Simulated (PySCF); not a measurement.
Gas-phase reaction: ZrCl₃OH + 2 Cl + H₂O → ZrCl₄.H₂O + HOCl

Method: PySCF energies plus ideal-gas RRHO corrections (1 bar). † marks an energy on the PBE0/def2-TZVP geometry and frequencies. Open shells (unrestricted): Cl (multiplicity 2); the rest are closed-shell singlets. Spin-orbit splitting is ignored; it lowers the true energy and changes the entropy of Cl. Zr: scalar-relativistic def2 core potential, no spin-orbit coupling. Adducts (ZrCl₄.H₂O) have no counterpoise correction, and HF, PBE, BLYP, B3LYP and PBE0 lack dispersion. ZrCl₃OH, ZrCl₄.H₂O: computed as isolated molecules; such fragments, hydroxides, amides, oligomers or adducts are transient or little studied in the gas.

r2SCAN/def2-TZVP† gives ΔH°(298 K) = -258 kJ.

Problem. What do ωB97M-V/def2-TZVP†, M06-2X/def2-TZVP†, LDA/def2-TZVP† give?

Solution. ωB97M-V/def2-TZVP†: -260 kJ; M06-2X/def2-TZVP†: -262 kJ; LDA/def2-TZVP†: -374 kJ. For scale, ΔH°(298 K) is -258 kJ at this level, -260 kJ at ωB97M-V/def2-TZVP†, and runs from -407 to -62 kJ over the 17 levels computed.
